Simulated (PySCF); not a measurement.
Gas-phase reaction: 2 B₃N₃Cl₃H₃ + 6 H ⇌ 3 BCl₂NH₂ + 3 HBNH

Computed with PySCF and rigid-rotor harmonic-oscillator thermochemistry at 1 bar. † marks an energy on the PBE0/def2-TZVP geometry and frequencies; other levels use their own. 6-31G* has spherical d functions here. Open shells (unrestricted): H (multiplicity 2); the rest are closed-shell singlets. B3LYP is the form with VWN-RPA correlation. BCl₂NH₂, HBNH: computed as isolated molecules; such fragments, hydroxides, amides, oligomers or adducts are transient or little studied in the gas. The harmonic model lacks anharmonicity and excited electronic states, which grow with temperature; levels with a mode under 35 cm⁻¹ are left out. Internal rotation in BCl₂NH₂ is treated as a harmonic vibration of one conformer, which makes the entropy rough. Soft modes under 120 cm⁻¹ make the harmonic entropy rough for B₃N₃Cl₃H₃.

ΔH° and ΔS° at 298 K: B3LYP/6-31G* -373 kJ, 61 J/K; BLYP/def2-TZVP† -516 kJ, 60 J/K; HF/def2-TZVP† -86 kJ, 60 J/K; PBE/def2-SVP -278 kJ, 60 J/K; ωB97M-V/def2-TZVP† -370 kJ, 60 J/K.

Problem. With the heat capacities included, give log10 K (1 bar) at 600, 1600, 1800, 2000, 2500 K from B3LYP/6-31G*, BLYP/def2-TZVP†, HF/def2-TZVP†, PBE/def2-SVP, ωB97M-V/def2-TZVP†.

Solution. 
```csv
T (K),B3LYP/6-31G*,BLYP/def2-TZVP†,HF/def2-TZVP†,PBE/def2-SVP,ωB97M-V/def2-TZVP†
600,35.1,47.6,10.1,26.8,34.9
1600,12.7,17.4,3.4,9.6,12.7
1800,11.1,15.2,2.8,8.3,11.0
2000,9.7,13.5,2.2,7.2,9.7
2500,7.2,10.2,1.2,5.2,7.2
```
